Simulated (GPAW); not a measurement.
**GPAW run on LuPd (P1, 2 atoms in the cell): self-consistent single point**

Method: LDA (Perdew-Wang 92), GPAW PAW datasets LDA (gpaw-data 1.0.1) (plane waves; GPAW 25.7.0).

Input:

```python
from ase import Atoms
from ase.units import GPa
from gpaw import GPAW, PW

atoms = Atoms(['Lu', 'Pd'],
              cell=[[3.409630, 0.000000, 0.000000],
                    [0.000000, 3.409630, 0.000000],
                    [0.000000, 0.000000, 3.409630]],
              scaled_positions=[[0.003342, 0.005942, 0.000505],
                                [0.496658, 0.494058, 0.499495]],
              pbc=True)

calc = GPAW(mode=PW(850),
            xc='LDA',
            kpts=(7, 7, 7),
            occupations={'name': 'methfessel-paxton', 'width': 0.136, 'order': 0},
            nbands=-10,
            convergence={'forces': 0.001},
            symmetry={'symmorphic': False, 'tolerance': 0.0005},
            maxiter=100)

atoms.calc = calc

energy = atoms.get_potential_energy()
print('Energy (eV):', round(energy, 6))
forces = atoms.get_forces()
print('Forces (eV/Ang):')
print(forces.round(5))
stress = atoms.get_stress()
print('Stress (GPa, Voigt):', (stress / GPa).round(4))
```

Output (repeated stretches shortened):

```
Input parameters:
  convergence: {forces: 0.001}
  kpts: [7 7 7]
  maxiter: 100
  mode: {ecut: 850.0,
         name: pw}
  nbands: -10
  occupations: {name: methfessel-paxton,
                order: 0,
                width: 0.136}
  symmetry: {symmorphic: False,
             tolerance: 0.0005}

species:
  Lu:
    name: Lutetium
    Z: 71.0
    valence: 25
    core: 46
    charge: 0.0
    file: Lu.LDA.gz

    # Using partial waves for Lu as LCAO basis

  Pd:
    name: Palladium
    Z: 46.0
    valence: 16
    core: 30
    charge: 0.0
    file: Pd.LDA.gz

    # Using partial waves for Pd as LCAO basis

Reference energy: -533145.237172  # eV

Spin-paired calculation

Convergence criteria:
 Maximum [total energy] change in last 3 cyles: 0.0005 eV / valence electron
 Maximum integral of absolute [dens]ity change: 0.0001 electrons / valence electron
 Maximum integral of absolute [eigenst]ate change: 4e-08 eV^2 / valence electron
 Maximum change in the atomic [forces] across last 2 cycles: 0.001 eV/Ang OR
Maximum error relative to the maximum force is below inf
 Maximum number of scf [iter]ations: 100

Symmetries present (total): 1
Symmetries with fractional translations: 0
343 k-points: 7 x 7 x 7 Monkhorst-Pack grid
172 k-points in the irreducible part of the Brillouin zone
       k-points in crystal coordinates                weights
   0:     0.00000000    0.00000000    0.00000000          1/343
   1:     0.00000000    0.00000000    0.14285714          2/343
   2:     0.00000000    0.00000000    0.28571429          2/343
   [... 7 lines left out ...]
          ...
 171:     0.42857143    0.42857143    0.42857143          2/343

Wave functions: Plane wave expansion
  Cutoff energy: 850.000 eV
  Number of coefficients (min, max): 2205, 2257
  Pulay-stress correction: 0.000000 eV/Ang^3 (de/decut=0.000000)

Occupation numbers: Methfessel-Paxton:
  width: 0.1360  # eV
  order: 0

Eigensolver

Densities:
  Coarse grid: 24*24*24 grid
  Fine grid: 48*48*48 grid
  Total Charge: 0.000000

Density mixing:
  Method: separate
  Backend: pulay
  Linear mixing parameter: 0.05
  old densities: 5
  Damping of long wavelength oscillations: 50

Hamiltonian:
  XC and Coulomb potentials evaluated on a 48*48*48 grid
  External potential:
    NoExternalPotential

Number of atoms: 2
Number of atomic orbitals: 32
Number of bands in calculation: 30
Number of valence electrons: 41
Bands to converge: occupied

Density initialized from atomic densities
  30 bands from LCAO basis set

Atomic positions and initial magnetic moments

Positions:
   0 Lu     0.011395    0.020260    0.001722    ( 0.0000,  0.0000,  0.0000)
   1 Pd     1.693420    1.684555    1.703093    ( 0.0000,  0.0000,  0.0000)

Unit cell:
           periodic     x           y           z      points  spacing
  1. axis:    yes    3.409630    0.000000    0.000000    24     0.1421
  2. axis:    yes    0.000000    3.409630    0.000000    24     0.1421
  3. axis:    yes    0.000000    0.000000    3.409630    24     0.1421

  Lengths:   3.409630   3.409630   3.409630
  Angles:   90.000000  90.000000  90.000000

Effective grid spacing dv^(1/3) = 0.1421

     iter     time        total  log10-change:
                         energy   eigst   dens  force
iter:   1 --:--:--   -14.796012
iter:   2 --:--:--   -13.199385   -1.55  -1.24
iter:   3 --:--:--   -11.968758   -1.37  -1.40
iter:   4 --:--:--   -11.904873   -1.42  -1.66
iter:   5 --:--:--   -11.869318   -1.73  -1.86
iter:   6 --:--:--   -12.145791   -1.29  -1.96
iter:   7 --:--:--   -11.677388   -1.86  -1.71
iter:   8 --:--:--   -11.670514   -2.91  -2.57
iter:   9 --:--:--   -11.670459c  -3.97  -2.97
iter:  10 --:--:--   -11.670435c  -5.40  -3.08
iter:  11 --:--:--   -11.670641c  -4.73  -3.06
iter:  12 --:--:--   -11.670407c  -5.50  -3.26
iter:  13 --:--:--   -11.670651c  -5.22  -3.32
iter:  14 --:--:--   -11.670421c  -5.20  -3.40
iter:  15 --:--:--   -11.670615c  -5.51  -3.50
iter:  16 --:--:--   -11.670436c  -6.01  -3.55
iter:  17 --:--:--   -11.670031c  -5.03  -3.71
iter:  18 --:--:--   -11.669932c  -5.73  -3.94
iter:  19 --:--:--   -11.669880c  -5.93  -4.09c
iter:  20 --:--:--   -11.669872c  -6.78  -4.23c
iter:  21 --:--:--   -11.669864c  -6.19  -4.25c
iter:  22 --:--:--   -11.669863c  -7.55c -4.37c
iter:  23 --:--:--   -11.669862c  -8.28c -4.48c -3.24c

Converged after 23 iterations.

Dipole moment: (-0.359183, -0.637862, -0.054304) |e|*Ang

Energy contributions relative to reference atoms: (reference = -533145.237172)

Kinetic:         -6.733114
Potential:       +2.199439
External:        +0.000000
XC:              -6.858463
Entropy (-ST):   -0.021285
Local:           -0.267082
SIC:             +0.000000
--------------------------
Free energy:    -11.680505
Extrapolated:   -11.669862

Showing only first 2 kpts
 Kpt  Band  Eigenvalues  Occupancy
  0    18      6.99980    2.00000
  0    19      7.00004    2.00000
  0    20     11.51276    0.00000
  0    21     11.52433    0.00000

  1    18      6.97465    2.00000
  1    19      7.06010    2.00000
  1    20     11.29459    0.00000
  1    21     11.50939    0.00000

Fermi level: 9.68029

No gap
No difference between direct/indirect transitions
Energy (eV): -11.669862

Forces in eV/Ang:
  0 Lu   -0.05944   -0.10545   -0.00898
  1 Pd    0.05872    0.10417    0.00888

Stress tensor:
     0.031287    -0.000226    -0.000019
    -0.000226     0.031403    -0.000034
    -0.000019    -0.000034     0.031235
Stress (GPa, Voigt): [ 5.0128e+00  5.0312e+00  5.0043e+00 -5.5000e-03 -3.1000e-03 -3.6200e-02]
```

The run converged in 23 iterations. GPAW prints stress with tension positive.

The starting cell comes from a database of computed structures (which also holds hypothetical and non-ambient phases and stackings), without a prior relaxation at this level. Its atoms were displaced at random from the sites of space group no. 221. Spin-orbit coupling is off. Spin polarisation is off. With a pressure of about -5 GPa the cell is away from its equilibrium volume at this level.

Cost on one core of a shared machine: roughly 5 min.
